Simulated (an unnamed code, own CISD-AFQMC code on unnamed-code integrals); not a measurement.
CH2Si, SMILES `[C]=[SiH2]` (near-degenerate singlet) (charge 0, multiplicity 1). This singlet lies within 0.05 eV of the relaxed triplet at the level B3LYP/cc-pVTZ // B3LYP-D3(BJ)/def2-TZVP (unnamed code).

Cartesian coordinates (Å):
SMILES: [SiH2]=[C]
```xyz
4

C      1.7048    -0.1482     0.0054
Si    -0.0632     0.0041    -0.0002
H     -0.7077     1.3336    -0.0026
H     -0.9339    -1.1895    -0.0026
```
Charge 0, multiplicity 1.

Frozen-core correlation energies in cc-pVDZ at a geometry from B3LYP-D3(BJ)/def2-TZVP, on an HF energy of -327.74576 Ha (<S^2> = 0.00, restricted and unstable towards unrestricted orbitals). Wave-function levels are from the unnamed code, the walk from an own CISD-AFQMC code on the unnamed code integrals (time step 0.005/Ha, trial state from CCSD amplitudes, largest double 0.17).

```tsv
level	correlation energy (mHa)
MP2	-196.8
CCSD	-239.1
CCSD(T)	-249.2
CCSDTQ	-251.7
```

### Question
What correlation energy does phaseless AFQMC give, and where does it lie among these levels?

### Answer
-250.7 ± 0.4 mHa (one standard error). AFQMC minus each level: MP2 -53.9 mHa, CCSD -11.6 mHa, CCSD(T) -1.4 mHa, CCSDTQ +1.0 mHa.
